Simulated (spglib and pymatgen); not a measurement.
## Ga$_{3}$Cl$_{7}$ in Pna2₁

Space group Pna2₁ (No. 33); a = 12.002 Å, b = 8.917 Å, c = 10.547 Å, α = β = γ = 90.00°

```csv
atom,site,symmetry,x,y,z
Ga,4a,1,0.0922,0.3610,0.6581
Ga,4a,1,0.1773,0.4303,0.9956
Ga,4a,1,0.3823,0.3810,0.2595
Cl,4a,1,0.2104,0.9615,0.3389
Cl,4a,1,0.1514,0.6254,0.1154
Cl,4a,1,0.4931,0.1996,0.3083
Cl,4a,1,0.2583,0.2570,0.1260
Cl,4a,1,0.2847,0.4725,0.4103
Cl,4a,1,0.0248,0.3251,0.9288
Cl,4a,1,0.0372,0.0471,0.6383
```

Problem. Generate every atomic position in the conventional cell.

Solution. 40 atoms, in fractional coordinates:

| atom | x | y | z |
|---|---|---|---|
| Ga | 0.0922 | 0.3610 | 0.6581 |
| Ga | 0.4078 | 0.8610 | 0.1581 |
| Ga | 0.5922 | 0.1390 | 0.6581 |
| Ga | 0.9078 | 0.6390 | 0.1581 |
| Ga | 0.1773 | 0.4303 | 0.9956 |
| Ga | 0.3227 | 0.9303 | 0.4956 |
| Ga | 0.6773 | 0.0697 | 0.9956 |
| Ga | 0.8227 | 0.5697 | 0.4956 |
| Ga | 0.1177 | 0.8810 | 0.7595 |
| Ga | 0.3823 | 0.3810 | 0.2595 |
| Ga | 0.6177 | 0.6190 | 0.7595 |
| Ga | 0.8823 | 0.1190 | 0.2595 |
| Cl | 0.2104 | 0.9615 | 0.3389 |
| Cl | 0.2896 | 0.4615 | 0.8389 |
| Cl | 0.7104 | 0.5385 | 0.3389 |
| Cl | 0.7896 | 0.0385 | 0.8389 |
| Cl | 0.1514 | 0.6254 | 0.1154 |
| Cl | 0.3486 | 0.1254 | 0.6154 |
| Cl | 0.6514 | 0.8746 | 0.1154 |
| Cl | 0.8486 | 0.3746 | 0.6154 |
| Cl | 0.0069 | 0.6996 | 0.8083 |
| Cl | 0.4931 | 0.1996 | 0.3083 |
| Cl | 0.5069 | 0.8004 | 0.8083 |
| Cl | 0.9931 | 0.3004 | 0.3083 |
| Cl | 0.2417 | 0.7570 | 0.6260 |
| Cl | 0.2583 | 0.2570 | 0.1260 |
| Cl | 0.7417 | 0.7430 | 0.6260 |
| Cl | 0.7583 | 0.2430 | 0.1260 |
| Cl | 0.2153 | 0.9725 | 0.9103 |
| Cl | 0.2847 | 0.4725 | 0.4103 |
| Cl | 0.7153 | 0.5275 | 0.9103 |
| Cl | 0.7847 | 0.0275 | 0.4103 |
| Cl | 0.0248 | 0.3251 | 0.9288 |
| Cl | 0.4752 | 0.8251 | 0.4288 |
| Cl | 0.5248 | 0.1749 | 0.9288 |
| Cl | 0.9752 | 0.6749 | 0.4288 |
| Cl | 0.0372 | 0.0471 | 0.6383 |
| Cl | 0.4628 | 0.5471 | 0.1383 |
| Cl | 0.5372 | 0.4529 | 0.6383 |
| Cl | 0.9628 | 0.9529 | 0.1383 |

The structure is the DFT-relaxed one (GGA, GGA+U or r2SCAN) of Materials Project entry mp-616204. (spglib and pymatgen; tolerance 0.01 Å.)
